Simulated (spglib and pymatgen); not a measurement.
Space group P6₃/mmc (No. 194); a = b = 3.8594 Å, c = 5.9724 Å, α = β = 90.00°, γ = 120.00°

| atom | site | symmetry | x | y | z |
|---|---|---|---|---|---|
| Mn | 2a | -3m. | 0.0000 | 0.0000 | 0.0000 |
| Se | 2d | -6m2 | 0.6667 | 0.3333 | 0.2500 |

Q: List the strongest reflections for Cu Kα radiation (λ = 1.54184 Å).

A: Simulated powder pattern, Cu Kα, λ = 1.54184 Å (kinematic, ideal powder, no thermal factors, no anomalous dispersion; the 30 strongest lines at most, above 1 %, up to 2θ = 90°):

```
2θ (°)  I/Imax (%)         hkl
------  ----------  ----------
26.67          4.3  (1 0 -1 0)
29.92          2.0      (0002)
30.65          100  (1 0 -1 1)
40.51           89  (1 0 -1 2)
47.09           57  (1 1 -2 0)
53.58           20  (1 0 -1 3)
56.80          2.4  (1 1 -2 2)
57.24           16  (2 0 -2 1)
62.17          7.9      (0004)
63.83           21  (2 0 -2 2)
74.07          7.7  (2 0 -2 3)
77.18           14  (2 1 -3 1)
81.51           21  (1 1 -2 4)
83.00           20  (2 1 -3 2)
86.53          5.2  (1 0 -1 5)
87.57          9.0  (3 0 -3 0)
```

Structure: Materials Project mp-10204, relaxed with DFT. Analysis: spglib and pymatgen, 0.01 Å.
